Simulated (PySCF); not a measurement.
Gas-phase reaction: SbCl3 + 2 ClO = SbCl5 + 2 O

Energies from PySCF (xtb for GFN2), thermal terms from the rigid-rotor harmonic-oscillator model, ideal gas at 1 bar. † marks an energy on the PBE0/def2-TZVP geometry and frequencies; other levels use their own. Open shells (unrestricted): ClO (multiplicity 2), O (multiplicity 3); the rest are closed-shell singlets. GFN2 has no spin-polarisation term. Spin-orbit splitting is ignored; it lowers the true energy and changes the entropy of ClO, O. Sb: scalar-relativistic def2 core potential, no spin-orbit coupling.

PBE0/def2-QZVP† gives ΔH°(298 K) = 241 kJ.

What do GFN2-xTB, PBE/def2-SVP, PBE0/def2-TZVP give?

GFN2-xTB: 828 kJ; PBE/def2-SVP: 296 kJ; PBE0/def2-TZVP: 237 kJ. For scale, ΔH°(298 K) is 241 kJ at this level, 220 kJ at ωB97M-V/def2-TZVP†, and runs from 187 to 828 kJ over the 13 levels computed.
